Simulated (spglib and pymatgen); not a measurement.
Simulated powder pattern, Cu Kα1, λ = 1.54056 Å (kinematic, ideal powder, no thermal factors, no anomalous dispersion; the 14 strongest lines at most, above 1 %, up to 2θ = 90°):

```csv
2θ (°),I/Imax (%)
14.78,100
19.65,31
20.48,41
20.75,26
21.15,41
23.00,50
27.03,27
29.57,55
30.05,32
30.30,56
30.34,37
31.96,26
33.22,28
46.99,25
```

Question: To which candidate does the pattern belong?
A. RbCuCl3, Pbcn (No. 60), a = 7.0464 Å, b = 11.8080 Å, c = 6.2272 Å, α = β = γ = 90.00°
B. Rb3ClO, Pnma (No. 62), a = 8.7137 Å, b = 4.3214 Å, c = 15.7208 Å, α = β = γ = 90.00°
C. Rb2Hg3Se4, Ibam (No. 72), a = 6.5373 Å, b = 11.8406 Å, c = 14.6756 Å, α = β = γ = 90.00°
D. RbHg5Cl11, C2/m (No. 12), a = 11.7961 Å, b = 14.3082 Å, c = 6.6215 Å, α = γ = 90.00°, β = 118.51°

Answer: D, RbHg5Cl11, C2/m (No. 12), a = 11.7961 Å, b = 14.3082 Å, c = 6.6215 Å, α = γ = 90.00°, β = 118.51°

Other candidates: Rb2Hg3Se4, DFT-relaxed, Materials Project mp-1105496; RbCuCl3, DFT-relaxed, Materials Project mp-23055; Rb3ClO, DFT-relaxed, Materials Project mp-755428.

Coordinates from mp-1209214 of the Materials Project (computed, not measured). By spglib and pymatgen, symprec 0.01 Å.
